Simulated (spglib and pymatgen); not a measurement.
Simulated powder pattern, Cu Kα, λ = 1.54184 Å (kinematic, ideal powder, no thermal factors, no anomalous dispersion; the 14 strongest lines at most, above 1 %, up to 2θ = 90°):

| 2θ (°) | I/Imax (%) |
|---|---|
| 19.08 | 5.7 |
| 35.28 | 36 |
| 37.92 | 100 |
| 38.72 | 7.5 |
| 43.51 | 28 |
| 45.17 | 20 |
| 49.99 | 5.3 |
| 57.79 | 6.7 |
| 62.66 | 11 |
| 64.42 | 5.7 |
| 64.51 | 16 |
| 77.76 | 7.0 |
| 78.53 | 10 |
| 82.55 | 6.9 |

### Question
Pick the candidate that matches the pattern.
A. Sc2AlSi2, P4/mbm (No. 127), a = b = 6.5778 Å, c = 4.0148 Å, α = β = γ = 90.00°
B. Sc2Si2O7, C2/m (No. 12), a = 6.5204 Å, b = 8.5153 Å, c = 4.6915 Å, α = γ = 90.00°, β = 102.73°
C. GdScSi, I4/mmm (No. 139), a = b = 4.2279 Å, c = 15.5836 Å, α = β = γ = 90.00°
D. BaAlSi, P-6m2 (No. 187), a = b = 4.3076 Å, c = 5.2259 Å, α = β = 90.00°, γ = 120.00°

### Answer
A, Sc2AlSi2, P4/mbm (No. 127), a = b = 6.5778 Å, c = 4.0148 Å, α = β = γ = 90.00°

Other candidates: Sc2Si2O7, DFT-relaxed, Materials Project mp-5594; BaAlSi, DFT-relaxed, Materials Project mp-13149; GdScSi, DFT-relaxed, Materials Project mp-22480.

Structure: Materials Project mp-10676, relaxed with DFT. Analysis: spglib and pymatgen, 0.01 Å.
